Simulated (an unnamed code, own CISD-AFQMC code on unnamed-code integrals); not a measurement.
C2H2Si, SMILES `C#C[SiH]` (lower singlet) (charge 0, multiplicity 1). This singlet lies 1.05 eV below the relaxed triplet at the level B3LYP/cc-pVTZ // PBE0-D3(BJ)/def2-TZVP (unnamed code).

Cartesian coordinates (Å):
SMILES: C#C[SiH]
```xyz
5

C      1.2489     0.2453    -0.1825
C      0.1611    -0.1479     0.1868
Si    -1.3614    -0.9459     0.8123
H      2.1964     0.6066    -0.5125
H     -2.2449     0.2419     0.4487
```
Charge 0, spin multiplicity 1.

Frozen-core correlation energies in cc-pVDZ at a geometry from PBE0-D3(BJ)/def2-TZVP, on an HF energy of -365.71766 Ha (<S^2> = 0.00, restricted and unstable towards unrestricted orbitals). Wave-function levels are from the unnamed code, the walk from an own CISD-AFQMC code on the unnamed code integrals (time step 0.005/Ha, trial state from CCSD amplitudes, largest double 0.08).

```csv
level,correlation energy (mHa)
MP2,-327.7
CCSD,-359.0
CCSD(T),-374.7
CCSDT(Q),-377.0
```

What correlation energy does phaseless AFQMC give, and where does it lie among these levels?

-376.7 ± 0.4 mHa (one standard error). AFQMC minus each level: MP2 -49.0 mHa, CCSD -17.7 mHa, CCSD(T) -2.0 mHa, CCSDT(Q) +0.3 mHa.
